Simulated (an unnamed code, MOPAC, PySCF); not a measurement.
Dimer: H2O (SMILES O) (first 3 atoms) with C3H8O (SMILES CC(C)O); geometry from B3LYP-D3(BJ)/def2-TZVP, rigid monomers moved along the line of their centres of mass till H3···O7 is 2.61 Å.
(charge 0, multiplicity 1):
```
atom    x (Å)    y (Å)   z (Å)
----  -------  -------  ------
O     -0.5100  -0.2500  0.8198
H     -0.8964   0.4894  0.3410
H     -0.8404  -0.1695  1.7318
C      1.2053  -1.1384  4.6586
C      0.2971   0.0339  4.9969
C      0.8678   1.3669  4.5529
O     -0.9819  -0.1026  4.3387
H      2.1677  -1.0351  5.1637
H      1.3776  -1.1854  3.5821
H      0.7622  -2.0844  4.9807
H      0.1201   0.0604  6.0789
H      0.1757   2.1761  4.7881
H      1.0470   1.3596  3.4765
H      1.8133   1.5608  5.0610
H     -1.3705  -0.9474  4.5926
```

Monomers are frozen at their geometry in the pair; levels with a basis set take the counterpoise correction.

Frozen-core correlation. Rows in 6-31G* carry no dispersion term and start afresh at each structure (6-31G* with six Cartesian d functions). MP2/6-31G* freezes PySCF's default core. The state reached by PM7 isn't checked; PM7 holds dispersion and hydrogen-bond terms.

Run with the unnamed code with Gaussian orbitals; MOPAC for PM7 (differences of heats of formation); PySCF for 6-31G* rows, the dispersion terms.

```csv
level,interaction energy (kcal/mol)
PM7,-4.26
HF/aug-cc-pVDZ,-3.07
PBE/def2-TZVPPD,-3.49
PBE-D3(BJ)/def2-TZVPPD,[?]
r2SCAN/def2-TZVPPD,-3.70
r2SCAN-D3(BJ)/def2-TZVPPD,[?]
MP2/6-31G*,-3.65
CCSD/aug-cc-pVDZ,-3.62
CCSD(T)/aug-cc-pVDZ,-3.74
```

Q: Some entries are withheld; supply them.

A: 
- PBE-D3(BJ)/def2-TZVPPD, interaction energy (kcal/mol): -4.14
- r2SCAN-D3(BJ)/def2-TZVPPD, interaction energy (kcal/mol): -4.03
